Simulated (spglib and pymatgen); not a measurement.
Input:

```xyz
34
Lattice="6.3556 -2.6338 0.0000 6.3556 2.6338 0.0000 -4.4084 0.0000 15.8202" Properties=species:S:1:pos:R:3 pbc="T T T"
Pr     7.6869    -1.2895     0.5917
Pr     0.6160     1.2895    15.2285
Pr     2.8202    -1.2895     7.3184
Pr     5.4827     1.2895     8.5018
Te     6.9821     1.1889     3.1893
Te     1.3208    -1.1889    12.6308
Te     3.5250     1.1889     4.7207
Te     4.7779    -1.1889    11.0994
Te     6.3826    -1.1583     5.8835
Te     1.9203     1.1583     9.9367
Te     4.1245    -1.1583     2.0266
Te     4.1784     1.1583    13.7936
O      5.2536     1.8363     3.9550
O      3.0494    -1.8363    11.8651
O      9.4086     0.2671     5.1922
O     -1.1057    -0.2671    10.6280
O      1.0985     0.2671     2.7179
O      7.2044    -0.2671    13.1023
O      4.2747     0.5025     6.3138
O      4.0282    -0.5025     9.5063
O      6.2324     0.5025     1.5963
O      2.0705    -0.5025    14.2239
O      5.2917    -1.9859     7.1618
O      3.0112     1.9859     8.6584
O      5.2154    -1.9859     0.7483
O      3.0875     1.9859    15.0719
O     -0.6480    -0.3640    13.7936
O      8.9510     0.3640     2.0266
O      6.7468    -0.3640     9.9367
O      1.5561     0.3640     5.8835
O      4.8388    -0.2017    14.9042
O      3.4641     0.2017     0.9160
O      1.2599    -0.2017     8.8261
O      7.0430     0.2017     6.9941
```

Find the space group, the conventional cell and the occupied Wyckoff positions.

Monoclinic, point group 2/m, Pearson symbol mS68; the primitive cell holds 34 atoms. Sites, in one of the equivalent choices of origin:

Space group C2/c (No. 15); a = 12.7113 Å, b = 5.2676 Å, c = 16.4229 Å, α = γ = 90.00°, β = 105.57°

```json
[
 {"atom": "Pr", "site": "8f", "symmetry": "1", "x": "0.1177", "y": "0.7448", "z": "0.0374"},
 {"atom": "Te", "site": "8f", "symmetry": "1", "x": "0.1192", "y": "0.2743", "z": "0.2016"},
 {"atom": "Te", "site": "8f", "symmetry": "1", "x": "0.3689", "y": "0.2199", "z": "0.1281"},
 {"atom": "O", "site": "4e", "symmetry": "2", "x": "0.0000", "y": "0.1514", "z": "0.2500"},
 {"atom": "O", "site": "8f", "symmetry": "1", "x": "0.1460", "y": "0.0507", "z": "0.6718"},
 {"atom": "O", "site": "8f", "symmetry": "1", "x": "0.0253", "y": "0.4046", "z": "0.1009"},
 {"atom": "O", "site": "8f", "symmetry": "1", "x": "0.4267", "y": "0.3770", "z": "0.0473"},
 {"atom": "O", "site": "8f", "symmetry": "1", "x": "0.2486", "y": "0.4309", "z": "0.1281"},
 {"atom": "O", "site": "8f", "symmetry": "1", "x": "0.2926", "y": "0.0383", "z": "0.5579"}
]
```

Coordinates from mp-2980 of the Materials Project (computed, not measured). Analysis: spglib and pymatgen, 0.01 Å.
